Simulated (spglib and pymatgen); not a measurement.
Space group Fddd, origin choice 1 (No. 70); a = 5.4317 Å, b = 13.4058 Å, c = 23.5794 Å, α = 90.00°, β = 90.00°, γ = 90.00°

```csv
atom,site,symmetry,x,y,z
Rb,16g,..2,0.0000,0.0000,0.3220
V,8b,222,0.5000,0.5000,0.5000
Cu,8a,222,0.0000,0.0000,0.0000
S,32h,1,0.2683,0.0936,0.0527
```

### Question
What layers does a cut along (010) meet, and what is the surface unit cell?

### Answer
Surface mesh 5.432 Å × 12.098 Å, angle 103.0°, area 64.04 Å². The stacking repeats (up to a lateral shift) every 6.703 Å. Layers (atoms within 0.1 Å grouped), per mesh:

```csv
layer,height (Å),atoms,gap to next (Å)
1,0.00,Cu Rb2 V,1.26
2,1.26,S2,0.84
3,2.10,S2,1.26
4,3.35,Cu Rb2 V,1.26
5,4.61,S2,0.84
6,5.45,S2,1.26
```

Structure: Materials Project mp-15219, relaxed with DFT. By spglib and pymatgen, symprec 0.01 Å.
